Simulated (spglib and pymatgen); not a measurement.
## Ba$_{2}$Eu$_{3}$Si$_{7}$: a form to analyse

An unreduced description of a crystal follows.

```
Ba2Eu3Si7
1.0
   -4.64251     8.04106     0.00000
   -4.64251     8.04106     4.10701
    9.28502     0.00000     4.10701
Ba Eu Si
2 3 7
Direct
  0.61350   0.85633   0.34474
  0.61350   0.52300   0.67808
  0.85972   0.94344   0.75764
  0.62105   0.43589   0.26518
  0.85972   0.68966   0.01141
  0.51183   0.68966   0.01141
  0.87038   0.93278   0.26830
  0.31683   0.08800   0.61307
  0.87038   0.18966   0.01141
  0.61350   0.18966   0.01141
  0.51183   0.29133   0.40975
  0.09973   0.44655   0.75452
```

**Question.** Find the space group, the conventional cell and the occupied Wyckoff positions.

**Answer.** Hexagonal, point group -6m2, Pearson symbol hP12; the primitive cell holds 12 atoms. Sites, in one of the equivalent choices of origin:

Space group P-62m (No. 189); a = b = 9.2850 Å, c = 4.1070 Å, α = β = 90.00°, γ = 120.00°

```tsv
atom	site	symmetry	x	y	z
Ba	2c	-6..	0.3333	0.6667	0.0000
Eu	3g	m2m	0.2538	0.2538	0.5000
Si	1a	-62m	0.0000	0.0000	0.0000
Si	3f	m2m	0.0000	0.2569	0.0000
Si	3g	m2m	0.6017	0.6017	0.5000
```

Coordinates from mp-1102914 of the Materials Project (computed, not measured). Worked out with spglib and pymatgen to 0.01 Å.
